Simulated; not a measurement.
**By hand: reaction energy**

Consider the reaction energy. Reaction: 3 TaN (Pm-3m) + Ta (bcc) → Ta4N3 (Pm-3m). Negative: the products are lower in energy.

Ta4N3 (Pm-3m), 7 atoms in the cell; this is a structure built by hand that this text hasn't matched to a measured one; metallic (partly filled levels) with PBE. Conventional cell: a = 4.375 Å, b = 4.375 Å, c = 4.375 Å, α = 90.00°, β = 90.00°, γ = 90.00°.

TaN (Pm-3m), 6 atoms in the cell; this is a structure built by hand that this text hasn't matched to a measured one; metallic (partly filled levels) with PBE. Conventional cell: a = b = c = 4.2496 Å, α = β = γ = 90.00°.

Method: PAW, neutral cells at 0 K with nuclei at rest, on structures from PBE. The program runs with its default PAW set. Other levels take these structures. The lattices are those relaxed with PBE, so at other levels the solids can be strained, which adds to the spread. A dispersion term (D3(BJ), or D4 for r2SCAN) was computed beside these levels and is taken off wherever the name lacks it. Spin-orbit coupling is left out.

Total energies of the cells in eV, at zero smearing width. They compare only within one column; the weights balance every element.

```
cell           atoms  weight           PBE           LDA
-------------  -----  ------  ------------  ------------
Ta4N3 (Pm-3m)      7      +1  -40887.17976  -39859.69718
TaN (Pm-3m)        6      −1  -30952.97399  -30174.42705
Ta (bcc)           1      −1   -9932.25093   -9682.56812
```

PBE: (-40887.17976) − (-30952.97399) − (-9932.25093) = -1.955 eV.

LDA: (-39859.69718) − (-30174.42705) − (-9682.56812) = -2.702 eV.

What follows from the PBE value: Per mole of the reaction as written, -1.955 eV × 96.485 = -188.6 kJ.
